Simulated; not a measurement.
# Te on Y(0001): change of the work function, part 3 of 5

How does Te on the hcp site change the work function of Y(0001) as the layer fills?

Plane-wave DFT, PBE, built-in PAW.

So far, work function, upper face (eV): step 2 (the clean slab) 3.35; step 3 (37 atoms, coverage 0.111 ML, cell 3x3) 3.72.

## 4. The covered slab, k-mesh 5×5×1, coverage 0.25 ML

System of this step: Te/Y(0001). The cell holds 17 atoms: 16 Y and 1 Te. Cell: a = 7.300 Å, b = 7.300 Å, c = 29.256 Å, α = 90.0°, β = 90.0°, γ = 60.0°. Vacuum lies along c.

Another coverage, to see how the dipoles act on each other as their distance changes.

input.yaml

```yaml
crystal:
  lattice:
    - [7.3, 0.0, 0.0]
    - [3.65, 6.3219854476, 0.0]
    - [0.0, 0.0, 29.2557153548]
  atoms:
    - { symbol: "Y", position: [0.3333333333, 0.3333333333, 0.3076321974] }
    - { symbol: "Y", position: [0.0, 0.0, 0.4056327065] }
    - { symbol: "Y", position: [0.3333333333, 0.3333333333, 0.5045395522] }
    - { symbol: "Y", position: [0.0, 0.0, 0.5992569962] }
    - { symbol: "Y", position: [0.3333333333, 0.8333333333, 0.3076321974] }
    - { symbol: "Y", position: [0.0, 0.5, 0.4056327065] }
    - { symbol: "Y", position: [0.3333333333, 0.8333333333, 0.5045395522] }
    - { symbol: "Y", position: [0.0, 0.5, 0.5992569962] }
    - { symbol: "Y", position: [0.8333333333, 0.3333333333, 0.3076321974] }
    - { symbol: "Y", position: [0.5, 0.0, 0.4056327065] }
    - { symbol: "Y", position: [0.8333333333, 0.3333333333, 0.5045395522] }
    - { symbol: "Y", position: [0.5, 0.0, 0.5992569962] }
    - { symbol: "Y", position: [0.8333333333, 0.8333333333, 0.3076321974] }
    - { symbol: "Y", position: [0.5, 0.5, 0.4056327065] }
    - { symbol: "Y", position: [0.8333333333, 0.8333333333, 0.5045395522] }
    - { symbol: "Y", position: [0.5, 0.5, 0.5992569962] }
    - { symbol: Te, position: [0.3333333333, 0.3333333333, 0.6923678026] }
kpoints:
  mp_grid: { grid: [5, 5, 1] }
hamiltonian:
  xc: pbe
scf:
  occupations: { method: fermi_dirac, width: 0.1 }
  convergence: { dr2_threshold: 1.0e-08 }
efield:
  axis: 3
  dipole_correction: true
  ramp_position: 0.97
  ramp_width: 0.06
relax:
  f_tol: 0.02
  max_steps: 60
  constraints: [{ sites: [0, 1, 4, 5, 8, 9, 12, 13] }]
output:
  bader: true
  dos: { projected: true, e_range: [-8, 4] }
  write_potential: true
  write_density: true
  volumetric_format: npy
  elf: true
```

Launch:

```bash
$ dft run input.yaml --threads 4 --pin off --max-ram 12288MiB --backend cpu --events-out ev --progress --plain --runs-dir out
```

Numbers of over 12 decimals in the logs are rounded to 6 here.

The log of the run:

```text
[...]
Crystal: 17 atoms, lattice volume = 1350.166 Å³
Basis set: ecut = 420 eV, 26329 PW (Γ), exchange–correlation on 100×100×400 points (8 copies of the dense FFT grid, shifted against one another)
Bands: 116, of which v1, the nominal top of the filled ones, is band 96 counted from 1 (95 counted from 0)
Symmetry: 6 space group operations
[...]
k-points: 5 of 25 (time reversal used)
[...]
SCF iter   1: F=—  HF=-68555.828706 eV  |F-HF|=—  |Δ(HF+E_count)|=         —  Δρ=3.52e-3  dr2=4.61e0  ethr=1.77e-3  p=-0.268 e·Å  D=-3.59e-2 V/Å  ΔV_dip=1.05 eV  dr2_dipole=8.90e-1  V_vac-E_F(+/−)=4.06/3.01 eV  ⟨swp⟩=11.0  Hψ=2689  notcnv=0
[...]
SCF iter  11: F=-68555.721282 eV  HF=-68555.721282 eV  |F-HF|=7.96e-9  |Δ(HF+E_count)|=   7.89e-9  Δρ=2.48e-7  dr2=1.11e-9  ethr=5.21e-12  p=-0.344 e·Å  D=-4.61e-2 V/Å  ΔV_dip=1.35 eV  dr2_dipole=1.98e-11  V_vac-E_F(+/−)=4.72/3.37 eV  ⟨swp⟩=11.6  Hψ=3916  notcnv=0
SCF 1 converged in 11 iterations: F = -68555.721282 eV  dr2 = 1.11e-9
[...]
relax step   1: F+E_penalty+E_count = -68555.72128194 eV  Δ(F+E_penalty+E_count) = +0.000e0 eV  max|allowed force component| = 2.087e0 eV/Å  Δτ_max = 0.0000 Å  (11 SCF iters, accepted)
[...]
SCF iter  10: F=-68556.192510 eV  HF=-68556.192510 eV  |F-HF|=2.31e-9  |Δ(HF+E_count)|=   1.49e-8  Δρ=2.60e-7  dr2=2.57e-9  ethr=5.21e-12  p=-0.263 e·Å  D=-3.53e-2 V/Å  ΔV_dip=1.03 eV  dr2_dipole=3.86e-11  V_vac-E_F(+/−)=4.40/3.37 eV  ⟨swp⟩=10.4  Hψ=3805  notcnv=0
SCF 2 converged in 10 iterations: F = -68556.192510 eV  dr2 = 2.57e-9
relax step   2: F+E_penalty+E_count = -68556.19250962 eV  Δ(F+E_penalty+E_count) = -4.712e-1 eV  max|allowed force component| = 1.332e0 eV/Å  Δτ_max = 0.1917 Å  (10 SCF iters, accepted)
SCF iter   1: F=—  HF=-68556.270741 eV  |F-HF|=—  |Δ(HF+E_count)|=         —  Δρ=1.80e-3  dr2=3.87e-1  ethr=1.12e-3  p=-0.263 e·Å  D=-3.53e-2 V/Å  ΔV_dip=1.03 eV  dr2_dipole=1.02e-1  V_vac-E_F(+/−)=4.41/3.38 eV  ⟨swp⟩=4.0  Hψ=972  notcnv=0
[...]
SCF iter  10: F=-68556.244831 eV  HF=-68556.244831 eV  |F-HF|=2.90e-9  |Δ(HF+E_count)|=   1.25e-8  Δρ=3.03e-7  dr2=3.12e-9  ethr=5.21e-12  p=-0.252 e·Å  D=-3.37e-2 V/Å  ΔV_dip=0.99 eV  dr2_dipole=3.14e-13  V_vac-E_F(+/−)=4.35/3.37 eV  ⟨swp⟩=10.4  Hψ=3783  notcnv=0
SCF 3 converged in 10 iterations: F = -68556.244831 eV  dr2 = 3.12e-9
relax step   3: F+E_penalty+E_count = -68556.24483102 eV  Δ(F+E_penalty+E_count) = -5.232e-2 eV  max|allowed force component| = 1.038e0 eV/Å  Δτ_max = 0.1147 Å  (10 SCF iters, accepted)
[...]
relax step   4: F+E_penalty+E_count = -68556.34041970 eV  Δ(F+E_penalty+E_count) = -9.559e-2 eV  max|allowed force component| = 6.800e-1 eV/Å  Δτ_max = 0.1948 Å  (10 SCF iters, accepted)
[...]
relax step   5: F+E_penalty+E_count = -68556.37756316 eV  Δ(F+E_penalty+E_count) = -3.714e-2 eV  max|allowed force component| = 1.474e-1 eV/Å  Δτ_max = 0.0547 Å  (10 SCF iters, accepted)
SCF iter   1: F=—  HF=-68556.380836 eV  |F-HF|=—  |Δ(HF+E_count)|=         —  Δρ=2.38e-4  dr2=5.00e-3  ethr=4.30e-5  p=-0.196 e·Å  D=-2.63e-2 V/Å  ΔV_dip=0.77 eV  dr2_dipole=1.82e-4  V_vac-E_F(+/−)=4.14/3.37 eV  ⟨swp⟩=2.0  Hψ=889  notcnv=0
[...]
SCF iter   8: F=-68556.379432 eV  HF=-68556.379432 eV  |F-HF|=2.05e-9  |Δ(HF+E_count)|=   3.55e-8  Δρ=2.12e-7  dr2=2.17e-9  ethr=5.21e-12  p=-0.189 e·Å  D=-2.53e-2 V/Å  ΔV_dip=0.74 eV  dr2_dipole=2.19e-10  V_vac-E_F(+/−)=4.11/3.37 eV  ⟨swp⟩=10.0  Hψ=3775  notcnv=0
SCF 6 converged in 8 iterations: F = -68556.379432 eV  dr2 = 2.17e-9
relax step   6: F+E_penalty+E_count = -68556.37943221 eV  Δ(F+E_penalty+E_count) = -1.869e-3 eV  max|allowed force component| = 1.673e-2 eV/Å  Δτ_max = 0.0185 Å  (8 SCF iters, accepted)
[...]
WARN: The input density's exchange-correlation potential varies sharply where the density is thin. Do not read a vacuum level from v_tot or v_xc, or from such a field of the output density. On a cell that repeats whose density bears no net charge and no dipole along the vacuum's axis use v_es (v_loc + v_h of the components); under efield.dipole_correction with no amplitude use v_es + v_field, which holds any external [...]
SCF converged after 8 iterations
Free energy (F): -68556.379432 eV
[...]
Internal energy: -68555.267279 eV  (E = F + TS)
E sigma→0 (E₀):  -68555.823355 eV
Entropy (-TS):   -1.112153 eV (-65.421 meV/atom)
Fermi energy:    1.781238 eV
Dipole field:    D = -0.025263 V/Å  (p = -0.188498 e·Å, saw-weighted, corrected)
Work function:   Φ+ = 4.1070 eV   Φ− = 3.3680 eV
[...]
--- Forces (eV/Å), atoms counted from 1 ---
  atom   1  Y     -0.00000000     0.00000000     0.19073074
  atom   2  Y     -0.00000000    -0.00000000    -0.12807086
  atom   3  Y     -0.00000000     0.00000000    -0.00140776
  atom   4  Y     -0.00000000    -0.00000000    -0.00329846
  atom   5  Y     -0.00132895     0.00076727     0.17812244
  atom   6  Y     -0.00952860     0.00550134    -0.19854488
  atom   7  Y      0.00030748    -0.00017752     0.00068973
  atom   8  Y     -0.00272489     0.00157321    -0.00516539
  atom   9  Y     -0.00000000    -0.00153454     0.17812244
  atom  10  Y      0.00000000    -0.01100267    -0.19854488
  atom  11  Y      0.00000000     0.00035505     0.00068973
  atom  12  Y      0.00000000    -0.00314643    -0.00516539
  atom  13  Y      0.00132895     0.00076727     0.17812244
  atom  14  Y      0.00952860     0.00550134    -0.19854488
  atom  15  Y     -0.00030748    -0.00017752     0.00068973
  atom  16  Y      0.00272489     0.00157321    -0.00516539
  atom  17  Te     0.00000000     0.00000000     0.01673178
  max |Σ_I F_I| component: 8.82e-6 eV/Å
--- Band table (eV; the first three rows and the last of 5) ---
  k-point 0: bands = [... 92 lower, 1.5301, 1.5301, 1.5537, 1.7079, 1.7115, 1.7115, 1.9623, 2.3429, ... 16 higher]
  k-point 1: bands = [... 92 lower, 1.6037, 1.6222, 1.6383, 1.7021, 1.7302, 1.7799, 1.9724, 2.2444, ... 16 higher]
  k-point 2: bands = [... 92 lower, 1.6291, 1.6650, 1.7514, 1.8175, 1.8210, 1.8430, 1.9230, 1.9730, ... 16 higher]
  k-point 4: bands = [... 92 lower, 1.6549, 1.6602, 1.6857, 1.7470, 1.8051, 1.8396, 1.8885, 1.9158, ... 16 higher]
--- Relaxed structure (6 steps of the walk, 6 accepted, 0 SCFs on fresh bases) ---
  F+E_penalty+E_count = -68556.37943221 eV   max|allowed force component| = 1.673e-2 eV/Å
  atoms:
    - { symbol: Y, position: [0.333333, 0.333333, 0.3076321974] }
[...]
- { symbol: Y, position: [0.333333, 0.333333, 0.502219] }
    - { symbol: Y, position: [1.632680918509386e-17, 1.6326809185093863e-17, 0.599927] }
    - { symbol: Y, position: [0.333333, 0.833333, 0.3076321974] }
    - { symbol: Y, position: [5.551115123125783e-17, 0.5, 0.4056327065] }
    - { symbol: Y, position: [0.331751, 0.834125, 0.505259] }
    - { symbol: Y, position: [0.00578317, 0.497108, 0.600072] }
    - { symbol: Y, position: [0.833333, 0.333333, 0.3076321974] }
    - { symbol: Y, position: [0.5, 1.6326809185093863e-17, 0.4056327065] }
    - { symbol: Y, position: [0.834125, 0.331751, 0.505259] }
    - { symbol: Y, position: [0.497108, 0.00578317, 0.600072] }
    - { symbol: Y, position: [0.833333, 0.833333, 0.3076321974] }
    - { symbol: Y, position: [0.5, 0.5, 0.4056327065] }
    - { symbol: Y, position: [0.834125, 0.834125, 0.505259] }
    - { symbol: Y, position: [0.497108, 0.497108, 0.600072] }
    - { symbol: Te, position: [0.333333, 0.333333, 0.676305] }
--- Bader charges: 17 sites ---
  site symbol  charge [e]  shift [e] shared [e]
     0      Y     -0.0904     0.0000    -0.1197
     1      Y      0.2234     0.0000     0.1538
     2      Y      0.0823     0.0000     0.0048
     3      Y     -0.5071     0.0000    -0.5071
     4      Y     -0.0671     0.0000    -0.0963
     5      Y      0.1947     0.0000     0.0995
     6      Y      0.2367     0.0000     0.1389
     7      Y      0.4554     0.0000     0.4311
     8      Y     -0.0671     0.0000    -0.0963
     9      Y      0.1947     0.0000     0.0995
    10      Y      0.2367     0.0000     0.1389
    11      Y      0.4555     0.0000     0.4311
    12      Y     -0.0671     0.0000    -0.0963
    13      Y      0.1947     0.0000     0.0995
    14      Y      0.2367     0.0000     0.1389
    15      Y      0.4554     0.0000     0.4311
    16     Te     -1.2515     0.0000    -1.2515
  maxima off the nuclei: 8, with 0.9156 electrons
[...]
charge, to which what the maxima have on the atom's side is counted
  estimated error of the sums over rays = 7.2e-4 e
```

Elapsed: 3.2 min, on 4 threads of Arm Neoverse V1, shared host; peak memory 3.4 GiB; 13 min of CPU time.

Relaxation path:

| step | energy less that of the first step (eV) | largest force component (eV/Å) |
| --- | --- | --- |
| 1 | 0.0000 | 2.0868 |
| 2 | -0.4712 | 1.3325 |
| 3 | -0.5235 | 1.0375 |
| 4 | -0.6191 | 0.6800 |
| 5 | -0.6563 | 0.1474 |
| 6 | -0.6582 | 0.0167 |

The run keeps the 6 symmetry operations that it works with, so distortions that break them were not tested.

The atoms that moved most (Å):

```csv
atom,dx,dy,dz,length
Te17,0.000,0.000,-0.470,0.470
Y3,0.000,0.000,-0.068,0.068
Y12,0.000,0.037,0.024,0.044
Y8,0.032,-0.018,0.024,0.044
Y16,-0.032,-0.018,0.024,0.044
Y15,0.009,0.005,0.021,0.023
Y7,-0.009,0.005,0.021,0.023
Y11,0.000,-0.010,0.021,0.023
```

Final coordinates:

```cif
data_structure
_symmetry_space_group_name_H-M 'P 1'
_symmetry_Int_Tables_number 1
_cell_length_a 7.3000
_cell_length_b 7.3000
_cell_length_c 29.2557
_cell_angle_alpha 90.000
_cell_angle_beta 90.000
_cell_angle_gamma 60.000
_cell_volume 1350.17
loop_
_atom_site_label
_atom_site_type_symbol
_atom_site_fract_x
_atom_site_fract_y
_atom_site_fract_z
_atom_site_occupancy
Y1 Y 0.33333 0.33333 0.30763 1
Y2 Y 0.00000 0.00000 0.40563 1
Y3 Y 0.33333 0.33333 0.50222 1
Y4 Y 0.00000 0.00000 0.59993 1
Y5 Y 0.33333 0.83333 0.30763 1
Y6 Y 0.00000 0.50000 0.40563 1
Y7 Y 0.33175 0.83412 0.50526 1
Y8 Y 0.00578 0.49711 0.60007 1
Y9 Y 0.83333 0.33333 0.30763 1
Y10 Y 0.50000 0.00000 0.40563 1
Y11 Y 0.83412 0.33175 0.50526 1
Y12 Y 0.49711 0.00578 0.60007 1
Y13 Y 0.83333 0.83333 0.30763 1
Y14 Y 0.50000 0.50000 0.40563 1
Y15 Y 0.83412 0.83412 0.50526 1
Y16 Y 0.49711 0.49711 0.60007 1
Te17 Te 0.33333 0.33333 0.67630 1
```

Numbers from this step:

```yaml
energy_at_zero_smearing: -68555.8234 eV
work_function_upper_face: 4.107 eV
work_function_lower_face: 3.368 eV
dipole_along_the_normal: -0.1885 e·Å
step_between_the_vacuum_levels: 0.7391 eV
```

The density of states has structure finer than the step of the table below, so its rows give means over 0.25 eV, whole bins alone (the curve runs from -8 to 0.81 eV). Peaks (eV: height): -2.590: 60.8, -1.650: 44.9, -1.410: 48.8, -0.120: 63.0, -0.030: 48.3, 0.030: 83.9, 0.240: 42.9.

The density of states by energy, zero at the Fermi level; means over each step:

```
energy (eV)  density of states (states/eV a cell)
      -4.50                               0.00686
      -4.25                                  1.25
      -4.00                                  1.51
      -3.75                                  2.38
      -3.50                                  4.01
      -3.25                                  6.12
      -3.00                                  2.47
      -2.75                                  16.3
      -2.50                                  10.2
      -2.25                                  12.1
      -2.00                                  9.10
      -1.75                                  11.9
      -1.50                                  16.7
      -1.25                                  13.9
      -1.00                                  19.4
      -0.75                                  18.2
      -0.50                                  20.0
      -0.25                                  28.0
       0.00                                  45.8
       0.25                                  25.4
       0.50                                  28.9
```

Projected DOS per atom over height of the atomic layer and energy from the Fermi level. Layers: Y4 Y4 Y4 Y4 Te from below.

Ten even steps from '0' (0.0 states/eV) to '9' (5.5 states/eV), each cell a mean:
```
31130
42220
33330
11210
12220
11111
11101
11102
00019
00002
00000
00000
00000
00000
00000
00000
00000
00000
00000
00000
00000
00000
```
Columns: height of the atomic layer (Å) from 9 to 19.8 (not evenly spaced); rows upwards: energy from the Fermi level (eV) from -7.96 to 0.745.

ELF in the ca plane at fractional y = 0.332, with atoms of Y and Te within 0.2 Å of it. It is the smooth field of the valence electrons, not physical close to the nuclei.

Values, 11 rows by 16 columns, each cell a mean:
```
0.35 0.25 0.30 0.35 0.64 0.23 0.36 0.27 0.15 0.04 0.02 0.00 0.00 0.00 0.00 0.00
0.56 0.67 0.42 0.60 0.71 0.38 0.71 0.71 0.38 0.05 0.00 0.00 0.00 0.00 0.00 0.00
0.45 0.42 0.36 0.48 0.77 0.29 0.52 0.45 0.24 0.04 0.01 0.00 0.00 0.00 0.00 0.00
0.21 0.15 0.24 0.21 0.24 0.24 0.18 0.14 0.09 0.15 0.10 0.03 0.00 0.00 0.00 0.00
0.18 0.28 0.23 0.36 0.26 0.38 0.23 0.24 0.32 0.58 0.42 0.12 0.01 0.00 0.00 0.00
0.23 0.17 0.23 0.22 0.29 0.27 0.20 0.18 0.60 0.64 0.69 0.29 0.03 0.00 0.00 0.00
0.48 0.51 0.37 0.58 0.76 0.31 0.44 0.41 0.45 0.25 0.71 0.42 0.06 0.00 0.00 0.00
0.55 0.67 0.41 0.64 0.73 0.35 0.54 0.48 0.38 0.14 0.70 0.45 0.06 0.00 0.00 0.00
0.30 0.20 0.27 0.32 0.51 0.25 0.24 0.22 0.58 0.53 0.72 0.35 0.04 0.00 0.00 0.00
0.18 0.24 0.23 0.29 0.21 0.36 0.21 0.21 0.46 0.68 0.54 0.18 0.02 0.00 0.00 0.00
0.19 0.23 0.23 0.28 0.19 0.31 0.20 0.19 0.13 0.29 0.19 0.05 0.01 0.00 0.00 0.00
```
Columns run along c (16.0 Å, from fractional 0.36 to 0.91 of the cell), rows up along a (7.3 Å). Atoms in or near the plane, at fractional coordinates: Y at (0.50, 0.33), Y at (0.51, 0.83), Te at (0.68, 0.33).

Electrostatic potential energy in the ca plane at fractional y = 0.332, with atoms of Y and Te within 0.2 Å of it. With pseudopotentials it is smooth inside the atoms' cores, unlike the true potential.

Ten even steps from '0' (-35 eV) to '9' (6 eV), each cell a mean:
```
99888899875346889888889999999999999999999999
99999999850002689999999999999999999999999999
99999998730000489999999999999999999999999999
99999998720000489999999999999999999999999999
99999999840001689999999999999999999999999999
99888899875336889988889999999999999999999999
98877889988778899877788999999999999999999999
98766789999899998766678999999999999999999999
98766789999899998765678999999999999999999999
98777889988788998876788888899999999999999999
99888899875347899888888755579999999999999999
99999998740003789998987568657999999999999999
99999998610000689999986599956999999999999999
99999998610000689999986599956999999999999999
99999998730003789999987478757999999999999999
99888899874346899888888755579999999999999999
98877889988778999877788888899999999999999999
98766789999899998765678999999999999999999999
98766789999999998765678999999999999999999999
98777889988788998877788999999999999999999999
```
Columns run along c (16.0 Å, from fractional 0.36 to 0.91 of the cell; values clipped at the 3rd and 97th percentile), rows up along a (7.3 Å). Atoms in or near the plane, at fractional coordinates: Y at (0.50, 0.33), Y at (0.51, 0.83), Te at (0.68, 0.33).

Valence density in the ca plane at fractional y = 0.332, with atoms of Y and Te within 0.2 Å of it. It is the smooth field of the valence electrons, not physical close to the nuclei.

Values in units of 1e0 e/Å³, 11 rows by 16 columns, each cell a mean:
```
0.1 0.1 0.1 0.5 1.3 0.2 0.1 0.1 0.0 0.0 0.0 0.0 0.0 0.0 0.0 0.0
0.1 0.1 0.1 1.5 3.2 0.4 0.1 0.1 0.0 0.0 0.0 0.0 0.0 0.0 0.0 0.0
0.1 0.1 0.1 0.9 2.2 0.3 0.1 0.1 0.0 0.0 0.0 0.0 0.0 0.0 0.0 0.0
0.1 0.2 0.1 0.1 0.3 0.1 0.2 0.2 0.0 0.0 0.0 0.0 0.0 0.0 0.0 0.0
0.1 0.3 0.1 0.1 0.1 0.1 0.3 0.3 0.1 0.1 0.0 0.0 0.0 0.0 0.0 0.0
0.1 0.2 0.1 0.2 0.4 0.1 0.2 0.2 0.3 0.4 0.1 0.0 0.0 0.0 0.0 0.0
0.1 0.1 0.1 1.3 2.4 0.2 0.1 0.2 1.8 5.4 0.3 0.0 0.0 0.0 0.0 0.0
0.1 0.1 0.1 1.7 3.0 0.3 0.1 0.2 2.7 8.5 0.4 0.0 0.0 0.0 0.0 0.0
0.1 0.1 0.1 0.5 0.9 0.1 0.1 0.2 0.5 1.0 0.2 0.0 0.0 0.0 0.0 0.0
0.1 0.3 0.1 0.1 0.1 0.1 0.2 0.3 0.1 0.1 0.0 0.0 0.0 0.0 0.0 0.0
0.1 0.3 0.1 0.1 0.1 0.1 0.2 0.2 0.0 0.0 0.0 0.0 0.0 0.0 0.0 0.0
```
Columns run along c (16.0 Å, from fractional 0.36 to 0.91 of the cell), rows up along a (7.3 Å). Atoms in or near the plane, at fractional coordinates: Y at (0.50, 0.33), Y at (0.51, 0.83), Te at (0.68, 0.33).

The relaxation took 6 steps and lowered the energy by 0.66 eV; the largest force on the free atoms ends at 0.017 eV/Å.

By hand: a sheet of dipoles makes a step −p/(ε₀A) in the electron's potential. With e/ε₀ = 180.95 V·Å, p = -0.1885 e·Å and A = 46.15 Å², that is −180.95 × (-0.1885) / 46.15 = +0.739 eV, and the two vacuum levels of the run differ by +0.739 eV.

The covered face has 4.11 eV, +0.75 eV against the clean one; the bare back face has moved by +0.00 eV, a measure of how thin the slab is.

(Part 3 of 5 ends here.)

[Logs are printed without paths, hosts, clocks, repeated set-up lines and the standing remarks that a program may print on its own settings, such as how far it seeks lower states.]

[Hosts, paths, dates, database ids (printed as entryN), source tags and the programs' standing remarks are cut or masked in the printed files.]

[Maps of the electrostatic potential energy from the program leave out the sawtooth potential of an applied field or a dipole correction, so their vacuum need not be flat; planar profiles and work functions include it.]

[The density of states shown here was stored with 400 of the rows of the run's finer table, so its peaks can read low, often by over a quarter, or be missed, and its means over a window can be off by a tenth or more.]
